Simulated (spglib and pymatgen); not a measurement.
Sm(CoP)2: a form to analyse

```yaml
crystal:
  lattice:
    - [-1.93691, 1.93691, 4.75645]
    - [1.93691, -1.93691, 4.75645]
    - [1.93691, 1.93691, -4.75645]
  atoms:
    - { symbol: Sm, position: [0.00000, 0.00000, 0.00000] }
    - { symbol: Co, position: [0.75000, 0.25000, 0.50000] }
    - { symbol: Co, position: [0.25000, 0.75000, 0.50000] }
    - { symbol: P, position: [0.36678, 0.36678, 0.00000] }
    - { symbol: P, position: [0.63322, 0.63322, 0.00000] }
```

Question: Compute the reciprocal basis b1, b2, b3 (a_i·b_j = 2π δ_ij).

Answer: rows in 1/Å:
```
0.0000  1.6220  0.6605
1.6220  0.0000  0.6605
1.6220  1.6220  0.0000
```

Zone volume 3.475 Å⁻³.

Question: How many irreducible k-points remain of a Γ-centred 8×8×8 mesh, with time reversal?

Answer: 59 of 512.

Question: Which high-symmetry points and path would a band plot use?

Answer: Several could match; the one computed here: the path of Hinuma et al. (seekpath, lattice type tI2): Γ–X, X–P, P–N, N–Γ, Γ–M, M–S, S_0–Γ, X–R, G–M.

```
point       k1      k2       k3
-----  -------  ------  -------
Γ       0.0000  0.0000   0.0000
X       0.0000  0.0000   0.5000
P       0.2500  0.2500   0.2500
N       0.0000  0.5000   0.0000
M       0.5000  0.5000  -0.5000
S       0.2915  0.7085  -0.2915
S_0    -0.2915  0.2915   0.2915
R      -0.0829  0.0829   0.5000
G       0.5000  0.5000  -0.0829
```

Structure: Materials Project mp-573563, relaxed with DFT. By spglib and pymatgen, symprec 0.01 Å.
